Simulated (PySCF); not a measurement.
Gas-phase reaction: 2 GeHCl3 + 2 CH3GeH3 + 2 Ge3H8 → 2 CCl3 + 5 Ge2H6

Method: PySCF energies plus ideal-gas RRHO corrections (1 bar). † marks an energy on the PBE0/def2-TZVP geometry and frequencies; other levels use their own. 6-31G* has spherical d functions here. Open shells (unrestricted): CCl3 (multiplicity 2); the rest are closed-shell singlets. B3LYP is the form with VWN-RPA correlation. Ge: all electrons, no relativistic terms.

```json
[
 {"level": "B3LYP/6-31G*", "ΔH°(298 K), kJ": "1061"},
 {"level": "BLYP/def2-TZVP†", "ΔH°(298 K), kJ": "___"},
 {"level": "HF/def2-TZVP†", "ΔH°(298 K), kJ": "1096"},
 {"level": "PBE/def2-SVP", "ΔH°(298 K), kJ": "___"},
 {"level": "PBE0/def2-TZVP", "ΔH°(298 K), kJ": "1073"},
 {"level": "r2SCAN/def2-TZVP†", "ΔH°(298 K), kJ": "___"},
 {"level": "ωB97M-V/def2-TZVP†", "ΔH°(298 K), kJ": "1117"}
]
```

Task: Fill in the missing entries.

Result: 
- BLYP/def2-TZVP†, ΔH°(298 K), kJ: 1020
- PBE/def2-SVP, ΔH°(298 K), kJ: 1037
- r2SCAN/def2-TZVP†, ΔH°(298 K), kJ: 1071
